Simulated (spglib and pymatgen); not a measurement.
Space group P6₃/mcm (No. 193); a = 8.8223 Å, b = 8.8223 Å, c = 5.9561 Å, α = 90.00°, β = 90.00°, γ = 120.00°

```tsv
atom	site	symmetry	x	y	z
Zr	4d	3.2	0.3333	0.6667	0.0000
Zr	6g	m2m	0.2662	0.2662	0.2500
Al	2b	-3.m	0.0000	0.0000	0.0000
Pb	6g	m2m	0.6135	0.6135	0.2500
```

Describe the stacking of atomic layers parallel to (100) and the surface mesh of an ideal cut.

Surface mesh 5.956 Å × 8.822 Å, angle 90.0°, area 52.55 Å². The stacking repeats (up to a lateral shift) every 7.640 Å. Layers (atoms within 0.1 Å grouped), per mesh:

```csv
layer,height (Å),atoms,gap to next (Å)
1,0.00,Zr2,0.51
2,0.51,Zr2,0.41
3,0.92,Pb2,1.73
4,2.65,Pb2,0.41
5,3.06,Zr2,0.51
6,3.57,Zr2,2.03
7,5.61,Al2 Zr2 Pb2,2.03
```

The structure is the DFT-relaxed one (GGA, GGA+U or r2SCAN) of Materials Project entry mp-1106219. By spglib and pymatgen, symprec 0.01 Å.
